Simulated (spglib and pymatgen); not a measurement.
# NdMnAsO: a form to analyse

Input:

```
CELL_PARAMETERS angstrom
      4.15859     0.00000     0.00000
      0.00000     4.15859     0.00000
      0.00000     0.00000     9.15915
ATOMIC_POSITIONS crystal
  Nd 0.00000 0.50000 0.87618
  Nd 0.50000 0.00000 0.12382
  Mn 0.50000 0.50000 0.50000
  Mn 0.00000 0.00000 0.50000
  As 0.00000 0.50000 0.31859
  As 0.50000 0.00000 0.68141
  O  0.50000 0.50000 0.00000
  O  0.00000 0.00000 0.00000
```

### Question
Find the space group, the conventional cell and the occupied Wyckoff positions.

### Answer
Tetragonal, point group 4/mmm, Pearson symbol tP8; the primitive cell holds 8 atoms. Sites, in one of the equivalent choices of origin:

Space group P4/nmm, origin choice 1 (No. 129); a = b = 4.159 Å, c = 9.159 Å, α = β = γ = 90.00°

| atom | site | symmetry | x | y | z |
|---|---|---|---|---|---|
| Nd | 2c | 4mm | 0.5000 | 0.0000 | 0.1238 |
| Mn | 2b | -4m2 | 0.5000 | 0.5000 | 0.5000 |
| As | 2c | 4mm | 0.0000 | 0.5000 | 0.3186 |
| O | 2a | -4m2 | 0.0000 | 0.0000 | 0.0000 |

Structure: Materials Project mp-19823, relaxed with DFT. Analysis: spglib and pymatgen, 0.01 Å.
